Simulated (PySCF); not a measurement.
Gas-phase reaction: Mo2O6 + 4 ClO = 2 MoO2Cl2 + 6 O

Energies from PySCF, thermal terms from the rigid-rotor harmonic-oscillator model, ideal gas at 1 bar. † marks an energy on the PBE0/def2-TZVP geometry and frequencies; other levels use their own. Open shells (unrestricted): ClO (multiplicity 2), O (multiplicity 3); the rest are closed-shell singlets. Spin-orbit splitting is ignored; it lowers the true energy and changes the entropy of ClO, O. B3LYP is the form with VWN-RPA correlation. Mo: scalar-relativistic def2 core potential, no spin-orbit coupling.

```csv
level,"ΔH°(298 K), kJ"
B3LYP/def2-TZVP†,___
BLYP/def2-TZVP†,1182
PBE/def2-SVP,___
PBE0/def2-SVP†,870
r2SCAN/def2-TZVP†,___
ωB97M-V/def2-TZVP†,996
```

Task: Complete the blanks.

Result: 
- B3LYP/def2-TZVP†, ΔH°(298 K), kJ: 1008
- PBE/def2-SVP, ΔH°(298 K), kJ: 1179
- r2SCAN/def2-TZVP†, ΔH°(298 K), kJ: 1051
